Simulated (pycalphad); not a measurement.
**Phase fractions of Al-25.5W (at.%)**

Source of the numbers: pycalphad with the COST 507 light-alloy database (1999); pressure 1 atm. The database dates from 1999; later assessments differ in places, in temperatures and in the compounds included. Phase fractions are per mole of atoms. Kinetics are ignored, which matters at the lower temperatures.

```
T (K)  liquid   AL2W  AL7W3  AL77W23   AL4W    bcc
-----  ------  -----  -----  -------  -----  -----
1850    0.699  0.301      -        -      -      -
1775    0.604  0.396      -        -      -      -
1700    0.401      -  0.599        -      -      -
1625        -      -  0.357    0.643      -      -
1550        -      -      -        -  0.915  0.085
1475        -      -      -        -  0.916  0.084
1400        -      -      -        -  0.918  0.082
1325        -      -      -        -  0.919  0.081
1250        -      -      -        -  0.920  0.080
1175        -      -      -        -    ___    ___
1100        -      -      -        -  0.923  0.077
1025        -      -      -        -  0.924  0.076
950         -      -      -        -  0.924  0.076
875         -      -      -        -  0.925  0.075
800         -      -      -        -  0.926  0.074
725         -      -      -        -  0.927  0.073
650         -      -      -        -  0.928  0.072
575         -      -      -        -  0.928  0.072
500         -      -      -        -  0.929  0.071
```

Question: Some entries are withheld; supply them.

Answer: 
- 1175, AL4W: 0.922
- 1175, bcc: 0.078

Database names, with the compositions (at.%) that they take in these runs: AL2W: Al 67 W 33; AL7W3: Al 70 W 30; AL77W23: Al 77 W 23; AL4W: Al 80 W 20.
